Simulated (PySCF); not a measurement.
Gas-phase reaction: 2 InBr + 6 F → 2 InF3 + Br2

Computed with PySCF (xtb for GFN2) and rigid-rotor harmonic-oscillator thermochemistry at 1 bar. † marks an energy on the PBE0/def2-TZVP geometry and frequencies; other levels use their own. CCSD(T) freezes the core. Open shells (unrestricted): F (multiplicity 2, electronic degeneracy 6); the rest are closed-shell singlets. GFN2 has no spin-polarisation term. Spin-orbit splitting is ignored; it lowers the true energy and changes the entropy of F. B3LYP is the form with VWN-RPA correlation. In: scalar-relativistic def2 core potential, no spin-orbit coupling. Br: all electrons, no relativistic terms. CCSD(T) isn't extrapolated to the basis-set limit; its ΔH°(298 K) is -1639.0 kJ in def2-SVP and -1754.2 kJ in def2-TZVPP. The harmonic model lacks anharmonicity and excited electronic states, which grow with temperature; levels with a mode under 35 cm⁻¹ are left out.

ΔH° and ΔS° at 298 K: B3LYP/def2-TZVP† -1745 kJ, -618 J/K; BLYP/def2-TZVP† -1831 kJ, -618 J/K; CCSD(T)/def2-SVP† -1639 kJ, -618 J/K; CCSD(T)/def2-TZVPP† -1754 kJ, -618 J/K; GFN2-xTB -1635 kJ, -571 J/K.

Problem. With the heat capacities included, give log10 K (1 bar) at 500, 600, 800, 1400, 2500 K from B3LYP/def2-TZVP†, BLYP/def2-TZVP†, CCSD(T)/def2-SVP†, CCSD(T)/def2-TZVPP†, GFN2-xTB.

Solution. 
```json
[
 {"T (K)": "500", "B3LYP/def2-TZVP†": "150.0", "BLYP/def2-TZVP†": "158.9", "CCSD(T)/def2-SVP†": "138.9", "CCSD(T)/def2-TZVPP†": "150.9", "GFN2-xTB": "141.0"},
 {"T (K)": "600", "B3LYP/def2-TZVP†": "119.5", "BLYP/def2-TZVP†": "126.9", "CCSD(T)/def2-SVP†": "110.3", "CCSD(T)/def2-TZVPP†": "120.3", "GFN2-xTB": "112.5"},
 {"T (K)": "800", "B3LYP/def2-TZVP†": "81.5", "BLYP/def2-TZVP†": "87.0", "CCSD(T)/def2-SVP†": "74.5", "CCSD(T)/def2-TZVPP†": "82.0", "GFN2-xTB": "76.9"},
 {"T (K)": "1400", "B3LYP/def2-TZVP†": "32.5", "BLYP/def2-TZVP†": "35.7", "CCSD(T)/def2-SVP†": "28.5", "CCSD(T)/def2-TZVPP†": "32.8", "GFN2-xTB": "31.2"},
 {"T (K)": "2500", "B3LYP/def2-TZVP†": "3.8", "BLYP/def2-TZVP†": "5.6", "CCSD(T)/def2-SVP†": "1.6", "CCSD(T)/def2-TZVPP†": "4.0", "GFN2-xTB": "4.4"}
]
```
